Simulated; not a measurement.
# The perfect armchair germanene nanoribbon (N = 6, H edges)

Aim: is the armchair germanene nanoribbon (N = 6, H edges) a metal or a semiconductor?

Program: an electronic-structure code. Level of theory: DFT PBE, plane waves, PAW; relaxation of a wire's period, in the first sound run; inputs show where later runs differ. Results are calculated unless marked as measured.

Most raw output is cut from this account.

### Step 1. The starting structure

The cell holds 16 atoms: 12 Ge and 4 H. Its edges and angles: a = 19.834 Å, b = 7.670 Å, c = 7.080 Å, α = 90.0°, β = 90.0°, γ = 90.0°. Vacuum lies along a and b. The structure's axis is c.

### Step 2. Relaxation of atoms and period

Band widths follow the bond lengths, so the wire is relaxed first. The atoms and the third cell vector are free; the box across stays fixed as vacuum. A Fermi-Dirac smearing is set since the result may be a metal. The pressure printed is a third of the stress's trace over the whole box, vacuum included; only the stress along the axis is relaxed.

input.yaml

```yaml
crystal:
  lattice:
    - [19.834, 0.0, 0.0]
    - [0.0, 7.67, 0.0]
    - [0.0, 0.0, 7.08]
  atoms:
    - { symbol: Ge, position: [0.242396812, 0.543676662, 0.0] }
    - { symbol: Ge, position: [0.448489375, 0.543676662, 0.0] }
    - { symbol: Ge, position: [0.654581939, 0.543676662, 0.0] }
    - { symbol: Ge, position: [0.242396812, 0.456323338, 0.333333333] }
    - { symbol: Ge, position: [0.448489375, 0.456323338, 0.333333333] }
    - { symbol: Ge, position: [0.654581939, 0.456323338, 0.333333333] }
    - { symbol: H, position: [0.823560375, 0.543676662, 0.393361582] }
    - { symbol: H, position: [0.176464657, 0.456323338, 0.439971751] }
    - { symbol: Ge, position: [0.345443093, 0.543676662, 0.5] }
    - { symbol: Ge, position: [0.551535657, 0.543676662, 0.5] }
    - { symbol: Ge, position: [0.75762822, 0.543676662, 0.5] }
    - { symbol: Ge, position: [0.345443093, 0.456323338, 0.833333333] }
    - { symbol: Ge, position: [0.551535657, 0.456323338, 0.833333333] }
    - { symbol: Ge, position: [0.75762822, 0.456323338, 0.833333333] }
    - { symbol: H, position: [0.176464657, 0.543676662, 0.893361582] }
    - { symbol: H, position: [0.823560375, 0.456323338, 0.939971751] }
kpoints:
  mp_grid: { grid: [1, 1, 12] }
scf:
  occupations: { method: fermi_dirac, width: 0.05 }
hamiltonian:
  xc: pbe
relax:
  cell: { fix: [a, b, alpha, beta, gamma] }
  max_steps: 45
  f_tol: 0.03
```

The run is started by

```sh
$ dft run input.yaml --threads 4 --pin off --max-ram 16384MiB --backend cpu --events-out ev --progress --plain --runs-dir out
```

Run time: 84 s. Hardware: 4 threads of Arm Neoverse V1, shared host; peak memory 2.6 GiB; 5.5 min of CPU time.

The steps of the relaxation:

```
step  energy less that of the first step (eV)  largest force component (eV/Å)  pressure (GPa)  volume (Å³)
   1                                   0.0000                          1.2255           -0.39      1077.06
   2                                  -0.4458                          0.2268            0.08      1063.03
   3                                  -0.4949                          0.1063            0.06      1066.50
   4                                  -0.5114                          0.0435            0.07      1067.88
   5                                  -0.5128                          0.0430            0.08      1066.24
   6                                  -0.5148                          0.0093            0.08      1066.09
  7*                                  -0.5139                          0.0092            0.08      1066.09
```

Relaxation steps marked * repeat the geometry before them on a plane-wave basis chosen anew for their cell, so energy and pressure can jump there.

The run keeps the 4 symmetry operations that it works with, so distortions that break them were not tested.

```
cell as run  before  after  change
      c (Å)   7.080  7.008  -1.0 %
```

The atoms that moved most (Å, along periodic axes as changes of fractional coordinates times the final cell, across vacuum about the mean position):

```
atom      dx      dy      dz  length
  H8   0.122   0.373  -0.034   0.394
 H15   0.122  -0.373   0.034   0.394
 H16  -0.122   0.373  -0.034   0.394
  H7  -0.122  -0.373   0.034   0.394
Ge14  -0.132  -0.009  -0.037   0.137
Ge11  -0.132   0.009   0.037   0.137
 Ge4   0.132  -0.009  -0.037   0.137
 Ge1   0.132   0.009   0.037   0.137
```

This step gave:

```yaml
energy_at_zero_smearing: -51595.6909 eV
cell_length_along_the_wire: 7.008 Å
```

The cell's length comes to 7.008 Å with spin left out.

### Step 3. The wire at its relaxed period

This step: DFT PBE, plane waves, PAW; bands of a perfect wire.

At the relaxed period the bands are computed along the axis; those that cross an energy going forward count the channels that a perfect wire would open there.

input.yaml

```yaml
crystal:
  lattice:
    - [19.834, 0.0, 0.0]
    - [0.0, 7.67, 0.0]
    - [0.0, 0.0, 7.0078965914]
  atoms:
    - { symbol: Ge, position: [0.249031589, 0.544902504, 0.005262544] }
    - { symbol: Ge, position: [0.448832936, 0.543761784, 0.999987281] }
    - { symbol: Ge, position: [0.652259039, 0.545683827, 0.999618333] }
    - { symbol: Ge, position: [0.249031589, 0.455097496, 0.328070789] }
    - { symbol: Ge, position: [0.448832936, 0.456238216, 0.333346052] }
    - { symbol: Ge, position: [0.652259039, 0.454316173, 0.333715] }
    - { symbol: H, position: [0.817427636, 0.495000683, 0.398225968] }
    - { symbol: H, position: [0.182597396, 0.504999317, 0.435107365] }
    - { symbol: Ge, position: [0.347765993, 0.545683827, 0.499618333] }
    - { symbol: Ge, position: [0.551192096, 0.543761784, 0.499987281] }
    - { symbol: Ge, position: [0.750993443, 0.544902504, 0.505262544] }
    - { symbol: Ge, position: [0.347765993, 0.454316173, 0.833715] }
    - { symbol: Ge, position: [0.551192096, 0.456238216, 0.833346052] }
    - { symbol: Ge, position: [0.750993443, 0.455097496, 0.828070789] }
    - { symbol: H, position: [0.182597396, 0.495000683, 0.898225968] }
    - { symbol: H, position: [0.817427636, 0.504999317, 0.935107365] }
kpoints:
  mp_grid: { grid: [1, 1, 12] }
  band_path: { path: ["Γ", Z], npoints: 90 }
scf:
  occupations: { method: fermi_dirac, width: 0.05 }
hamiltonian:
  xc: pbe
output:
  dos: { e_range: [-5, 4] }
  write_potential: true
  write_density: true
  volumetric_format: npy
```

It took 1.7 min on 4 threads; peak memory 5.3 GiB; 6.7 min of CPU time.

Numbers from this step:

```
energy at zero smearing : -51595.6906 eV
band gap                : 0.4569 eV
```

The electronic bands at the labelled points (eV, zero at the Fermi level; v1 is the highest filled band, c1 the lowest empty one):

```
  point     v4     v3     v2     v1    c1    c2    c3    c4
      Γ  -0.85  -0.82  -0.54  -0.23  0.23  0.63  0.64  1.39
halfway  -1.33  -1.24  -0.90  -0.72  0.71  0.91  1.23  1.33
      Z  -1.58  -1.58  -1.15  -1.15  0.95  0.95  1.55  1.55
```

The gap is 0.457 eV, with spin left out.

The path shows a direct gap of 0.46 eV (valence top at Γ, conduction bottom at Γ).

### Step 4. Strain along the wire, period over the relaxed period 0.96

This step: DFT PBE, plane waves, PAW; relaxation at a fixed period.

The period is set to 0.96 times the relaxed one and the atoms relax within it: strain changes bond lengths and angles, which shifts the bands against each other. Against the first PBE run of this kind, the mesh along the wire has 9 points against 12.

The cell differs from the one that the last finished run ended in (c 7.008 → 6.728 Å).

Edit input.yaml of step 3 so:

```diff
@@ -4,3 +4,3 @@
     - [0.0, 7.67, 0.0]
-    - [0.0, 0.0, 7.0078965914]
+    - [0.0, 0.0, 6.7275807277]
   atoms:
@@ -23,3 +23,3 @@
 kpoints:
-  mp_grid: { grid: [1, 1, 12] }
+  mp_grid: { grid: [1, 1, 9] }
   band_path: { path: ["Γ", Z], npoints: 90 }
@@ -29,6 +29,6 @@
   xc: pbe
+relax:
+  max_steps: 40
+  f_tol: 0.02
 output:
-  dos: { e_range: [-5, 4] }
-  write_potential: true
-  write_density: true
-  volumetric_format: npy
+  stress: true
```

It took 1.9 min on 4 threads; peak memory 5.1 GiB.

Step by step:

```
step  energy less that of the first step (eV)  largest force component (eV/Å)
   1                                   0.0000                          0.5794
   2                                  -0.1204                          0.1144
   3                                  -0.1338                          0.0372
   4                                  -0.1347                          0.0086
```

Forces are held to the 4 operations that the run works with; a distortion that breaks them can't arise in this run.

The atoms that moved most (Å):

```
atom      dx      dy      dz  length
  H8  -0.047   0.013   0.137   0.145
  H7   0.047  -0.013  -0.137   0.145
 H15  -0.047  -0.013  -0.137   0.145
 H16   0.047   0.013   0.137   0.145
Ge11   0.096   0.000  -0.037   0.102
Ge14   0.096   0.000   0.037   0.102
 Ge4  -0.096   0.000   0.037   0.102
 Ge1  -0.096   0.000  -0.037   0.102
```

Final coordinates:

```xyz
16
Lattice="19.8340 0.0000 0.0000 0.0000 7.6700 0.0000 0.0000 0.0000 6.7276" Properties=species:S:1:pos:R:3
Ge    4.8436    4.1795   -0.0012
Ge    8.8876    4.1791    6.7070
Ge   12.9808    4.1961    6.7021
Ge    4.8436    3.4905    2.2438
Ge    8.8876    3.4909    2.2631
Ge   12.9808    3.4739    2.2680
H    16.2601    3.7839    2.5422
H     3.5744    3.8861    3.0641
Ge    6.8536    4.1961    3.3383
Ge   10.9469    4.1791    3.3432
Ge   14.9909    4.1795    3.3625
Ge    6.8536    3.4739    5.6318
Ge   10.9469    3.4909    5.6269
Ge   14.9909    3.4905    5.6076
H     3.5744    3.7839    5.9060
H    16.2601    3.8861    6.4279
```

This step gave:

```
energy at zero smearing : -51595.5417 eV
band gap                : 0.3900 eV
```

The electronic bands at the labelled points (eV, zero at the Fermi level; v1 is the highest filled band, c1 the lowest empty one):

```
  point     v4     v3     v2     v1    c1    c2    c3    c4
      Γ  -0.83  -0.64  -0.60  -0.20  0.20  0.66  0.67  1.55
halfway  -1.26  -1.23  -0.92  -0.79  0.66  0.89  1.25  1.29
      Z  -1.64  -1.64  -1.22  -1.22  0.87  0.87  1.54  1.54
```

The gap is 0.390 eV, against 0.457 eV under PBE at the relaxed period.

### Step 5. Strain along the wire, period over the relaxed period 0.98

The period is set to 0.98 times the relaxed one and the atoms relax within it: strain changes bond lengths and angles, which shifts the bands against each other. Against the first PBE run of this kind, the mesh along the wire has 9 points against 12.

The cell differs from the one that the last finished run ended in (c 6.728 → 6.868 Å).

Edit input.yaml of step 4 so:

```diff
@@ -4,3 +4,3 @@
     - [0.0, 7.67, 0.0]
-    - [0.0, 0.0, 6.7275807277]
+    - [0.0, 0.0, 6.8677386595]
   atoms:
```

Wall time 1.8 min (4 threads); peak memory 5.3 GiB.

The steps of the relaxation:

```
step  energy less that of the first step (eV)  largest force component (eV/Å)
   1                                   0.0000                          0.2550
   2                                  -0.0261                          0.0564
   3                                  -0.0291                          0.0182
```

The run keeps the 4 symmetry operations that it works with, so distortions that break them were not tested.

The atoms that moved most (Å):

```
atom      dx      dy      dz  length
 H15  -0.018  -0.008  -0.070   0.073
 H16   0.018   0.008   0.070   0.073
  H8  -0.018   0.008   0.070   0.073
  H7   0.018  -0.008  -0.070   0.073
 Ge4  -0.042   0.004   0.019   0.047
 Ge1  -0.042  -0.004  -0.019   0.047
Ge14   0.042   0.004   0.019   0.047
Ge11   0.042  -0.004  -0.019   0.047
```

The relaxed structure:

```xyz
16
Lattice="19.8340 0.0000 0.0000 0.0000 7.6700 0.0000 0.0000 0.0000 6.8677" Properties=species:S:1:pos:R:3
Ge    4.8969    4.1756    0.0174
Ge    8.8958    4.1741    6.8579
Ge   12.9557    4.1912    6.8554
Ge    4.8969    3.4944    2.2719
Ge    8.8958    3.4959    2.2991
Ge   12.9557    3.4788    2.3016
H    16.2313    3.7892    2.6651
H     3.6032    3.8808    3.0580
Ge    6.8788    4.1912    3.4215
Ge   10.9387    4.1741    3.4240
Ge   14.9376    4.1756    3.4512
Ge    6.8788    3.4788    5.7355
Ge   10.9387    3.4959    5.7330
Ge   14.9376    3.4944    5.7057
H     3.6032    3.7892    6.0990
H    16.2313    3.8808    6.4918
```

The electronic bands at the labelled points (eV, zero at the Fermi level; v1 is the highest filled band, c1 the lowest empty one):

```
  point     v4     v3     v2     v1    c1    c2    c3    c4
      Γ  -0.84  -0.71  -0.59  -0.21  0.21  0.65  0.65  1.57
halfway  -1.33  -1.24  -0.92  -0.75  0.69  0.90  1.24  1.32
      Z  -1.62  -1.62  -1.19  -1.19  0.92  0.92  1.56  1.56
```

The gap is 0.426 eV, against 0.457 eV under PBE at the relaxed period.

### Step 6. At a strained period, period over the relaxed period 1.02

The period is set to 1.02 times the relaxed one and the atoms relax within it: strain changes bond lengths and angles, which shifts the bands against each other. Against the first PBE run of this kind, the mesh along the wire has 9 points against 12.

The cell differs from the one that the last finished run ended in (c 6.868 → 7.148 Å).

Edit input.yaml of step 5 so:

```diff
@@ -4,3 +4,3 @@
     - [0.0, 7.67, 0.0]
-    - [0.0, 0.0, 6.8677386595]
+    - [0.0, 0.0, 7.1480545232]
   atoms:
```

The job ended after 1.9 min (4 threads; peak memory 5.5 GiB; 7.5 min of CPU time).

The steps of the relaxation:

```
step  energy less that of the first step (eV)  largest force component (eV/Å)
   1                                   0.0000                          0.1860
   2                                  -0.0232                          0.0612
   3                                  -0.0264                          0.0250
   4                                  -0.0268                          0.0094
```

Forces are held to the 4 operations that the run works with; a distortion that breaks them can't arise in this run.

The atoms that moved most (Å):

```
atom      dx      dy      dz  length
  H7  -0.022   0.000   0.075   0.078
 H16  -0.022   0.000  -0.075   0.078
 H15   0.022   0.000   0.075   0.078
  H8   0.022   0.000  -0.075   0.078
 Ge1   0.044   0.002   0.019   0.048
 Ge4   0.044  -0.002  -0.019   0.048
Ge11  -0.044   0.002   0.019   0.048
Ge14  -0.044  -0.002  -0.019   0.048
```

The relaxed structure:

```cif
data_structure
_symmetry_space_group_name_H-M 'P 1'
_symmetry_Int_Tables_number 1
_cell_length_a 19.8340
_cell_length_b 7.6700
_cell_length_c 7.1481
_cell_angle_alpha 90.000
_cell_angle_beta 90.000
_cell_angle_gamma 90.000
_cell_volume 1087.41
loop_
_atom_site_label
_atom_site_type_symbol
_atom_site_fract_x
_atom_site_fract_y
_atom_site_fract_z
_atom_site_occupancy
Ge1 Ge 0.25125 0.54513 0.00787 1
Ge2 Ge 0.44918 0.54351 0.00115 1
Ge3 Ge 0.65132 0.54485 0.00095 1
Ge4 Ge 0.25125 0.45487 0.32546 1
Ge5 Ge 0.44918 0.45649 0.33218 1
Ge6 Ge 0.65132 0.45515 0.33238 1
H7 H 0.81633 0.49502 0.40870 1
H8 H 0.18369 0.50498 0.42463 1
Ge9 Ge 0.34871 0.54485 0.50095 1
Ge10 Ge 0.55085 0.54351 0.50115 1
Ge11 Ge 0.74877 0.54513 0.50787 1
Ge12 Ge 0.34871 0.45515 0.83238 1
Ge13 Ge 0.55085 0.45649 0.83218 1
Ge14 Ge 0.74877 0.45487 0.82546 1
H15 H 0.18369 0.49502 0.90870 1
H16 H 0.81633 0.50498 0.92463 1
```

The electronic bands at the labelled points (eV, zero at the Fermi level; v1 is the highest filled band, c1 the lowest empty one):

```
  point     v4     v3     v2     v1    c1    c2    c3    c4
      Γ  -0.92  -0.86  -0.49  -0.24  0.24  0.62  0.63  1.19
halfway  -1.30  -1.22  -0.89  -0.69  0.72  0.91  1.21  1.34
      Z  -1.55  -1.55  -1.12  -1.12  0.98  0.98  1.53  1.53
```

The gap is 0.485 eV, against 0.457 eV under PBE at the relaxed period.

### Step 7. At a strained period, period over the relaxed period 1.04

The period is set to 1.04 times the relaxed one and the atoms relax within it: strain changes bond lengths and angles, which shifts the bands against each other. Against the first PBE run of this kind, the mesh along the wire has 9 points against 12.

The cell differs from the one that the last finished run ended in (c 7.148 → 7.288 Å).

Edit input.yaml of step 6 so:

```diff
@@ -4,3 +4,3 @@
     - [0.0, 7.67, 0.0]
-    - [0.0, 0.0, 7.1480545232]
+    - [0.0, 0.0, 7.288212455]
   atoms:
```

Elapsed: 2.2 min, on 4 threads; peak memory 5.6 GiB.

Relaxation path:

```
step  energy less that of the first step (eV)  largest force component (eV/Å)
   1                                   0.0000                          0.3215
   2                                  -0.0783                          0.1199
   3                                  -0.0910                          0.0509
   4                                  -0.0926                          0.0213
   5                                  -0.0932                          0.0063
```

The run keeps the 4 symmetry operations that it works with, so distortions that break them were not tested.

The atoms that moved most (Å):

```
atom      dx      dy      dz  length
 H15   0.042  -0.004   0.145   0.151
  H8   0.042   0.004  -0.145   0.151
 H16  -0.042   0.004  -0.145   0.151
  H7  -0.042  -0.004   0.145   0.151
 Ge4   0.085   0.004  -0.035   0.092
 Ge1   0.085  -0.004   0.035   0.092
Ge14  -0.085   0.004  -0.035   0.092
Ge11  -0.085  -0.004   0.035   0.092
```

The relaxed structure:

```xyz
16
Lattice="19.8340 0.0000 0.0000 0.0000 7.6700 0.0000 0.0000 0.0000 7.2882" Properties=species:S:1:pos:R:3
Ge    5.0243    4.1751    0.0736
Ge    8.9139    4.1669    7.3030
Ge   12.9012    4.1787    7.3040
Ge    5.0243    3.4949    2.3558
Ge    8.9139    3.5031    2.4146
Ge   12.9012    3.4913    2.4137
H    16.1712    3.7925    3.0475
H     3.6633    3.8775    3.0260
Ge    6.9333    4.1787    3.6599
Ge   10.9206    4.1669    3.6589
Ge   14.8102    4.1751    3.7177
Ge    6.9333    3.4913    6.0578
Ge   10.9206    3.5031    6.0587
Ge   14.8102    3.4949    5.9999
H     3.6633    3.7925    6.6916
H    16.1712    3.8775    6.6701
```

The gap is 0.514 eV, against 0.457 eV under PBE at the relaxed period.

### Step 8. Strain along the wire, period over the relaxed period 1.06

The period is set to 1.06 times the relaxed one and the atoms relax within it: strain changes bond lengths and angles, which shifts the bands against each other. Against the first PBE run of this kind, the mesh along the wire has 9 points against 12.

The cell differs from the one that the last finished run ended in (c 7.288 → 7.428 Å).

Edit input.yaml of step 7 so:

```diff
@@ -4,3 +4,3 @@
     - [0.0, 7.67, 0.0]
-    - [0.0, 0.0, 7.288212455]
+    - [0.0, 0.0, 7.4283703868]
   atoms:
```

The job ended after 2.2 min (4 threads; peak memory 5.7 GiB; 8.6 min of CPU time).

Electronic bands along the path, in eV, zero at the Fermi level; v1 is the highest filled band, c1 the lowest empty one:

```
  point     v4     v3     v2     v1    c1    c2    c3    c4
      Γ  -1.08  -0.89  -0.40  -0.27  0.27  0.59  0.62  0.79
halfway  -1.22  -1.15  -0.87  -0.62  0.76  0.90  1.15  1.32
      Z  -1.47  -1.47  -1.04  -1.04  1.03  1.03  1.44  1.44
```

The gap is 0.539 eV, against 0.457 eV under PBE at the relaxed period.

### Step 9. Side by side

Times are for 4 threads of Arm Neoverse V1, shared host. Results by setting:

```
no.  period over the relaxed period  free energy less the lowest (eV)  pressure (GPa)  band gap (eV)     time  memory (GiB)
  1                            0.96                            0.1136          0.4679         0.3900  1.9 min           5.1
  2                            0.98                          0.002389          0.2891         0.4265  1.8 min           5.3
  3                            1.02                                 0        -0.08779         0.4852  1.9 min           5.5
  4                            1.04                            0.1018         -0.2523         0.5137  2.2 min           5.6
  5                            1.06                            0.2664         -0.4045         0.5385  2.2 min           5.7
```

### Step 10. Results

```
cell length, PBE           : 7.008 Å
gap, PBE                   : 0.457 eV
gap, period scaled by 0.96 : 0.390 eV
gap, period scaled by 0.98 : 0.426 eV
gap, period scaled by 1.02 : 0.485 eV
gap, period scaled by 1.04 : 0.514 eV
gap, period scaled by 1.06 : 0.539 eV
```

In words: Under PBE the cell's length is 7.01 Å, and a gap of 0.46 eV makes it a semiconductor. Strain matters: under PBE the gap goes from 0.46 eV to 0.390 eV at 0.96 times the period, 0.426 eV at 0.98 times the period, 0.485 eV at 1.02 times the period, 0.514 eV at 1.04 times the period and 0.539 eV at 1.06 times the period.

[Logs are printed without paths, hosts, clocks, repeated set-up lines and the standing remarks that a program may print on its own settings, such as how far it seeks lower states.]

[Hosts, paths, dates, database ids (printed as entryN), source tags and the programs' standing remarks are cut or masked in the printed files.]
